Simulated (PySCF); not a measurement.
Gas-phase reaction: 3 I2 + 2 BF2 = 2 BI3 + 2 F2

Computed with PySCF and rigid-rotor harmonic-oscillator thermochemistry at 1 bar. † marks an energy on the PBE0/def2-TZVP geometry and frequencies. CCSD(T) freezes the core. Open shells (unrestricted): BF2 (multiplicity 2); the rest are closed-shell singlets. I: scalar-relativistic def2 core potential, no spin-orbit coupling. CCSD(T) isn't extrapolated to the basis-set limit.

CCSD(T)/def2-SVP† gives ΔH°(298 K) = 796 kJ.

Question: What do BLYP/def2-TZVP†, LDA/def2-TZVP†, M06-2X/def2-TZVP† give?

Answer: BLYP/def2-TZVP†: 872 kJ; LDA/def2-TZVP†: 772 kJ; M06-2X/def2-TZVP†: 924 kJ. For scale, ΔH°(298 K) is 796 kJ at this level, 835 kJ at ωB97M-V/def2-TZVP†, and runs from 539 to 1133 kJ over the 18 levels computed.
